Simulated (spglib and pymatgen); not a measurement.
Space group Pm-3m (No. 221); a = 4.4122 Å, b = 4.4122 Å, c = 4.4122 Å, α = 90.00°, β = 90.00°, γ = 90.00°

| atom | site | symmetry | x | y | z |
|---|---|---|---|---|---|
| Hf | 3c | 4/mm.m | 0.0000 | 0.5000 | 0.5000 |
| Sn | 1a | m-3m | 0.0000 | 0.0000 | 0.0000 |

**Question.** Generate every atomic position in the conventional cell.

**Answer.** 4 atoms, in fractional coordinates:

| atom | x | y | z |
|---|---|---|---|
| Hf | 0.0000 | 0.5000 | 0.5000 |
| Hf | 0.5000 | 0.0000 | 0.5000 |
| Hf | 0.5000 | 0.5000 | 0.0000 |
| Sn | 0.0000 | 0.0000 | 0.0000 |

Coordinates from mp-1184558 of the Materials Project (computed, not measured). Analysis: spglib and pymatgen, 0.01 Å.
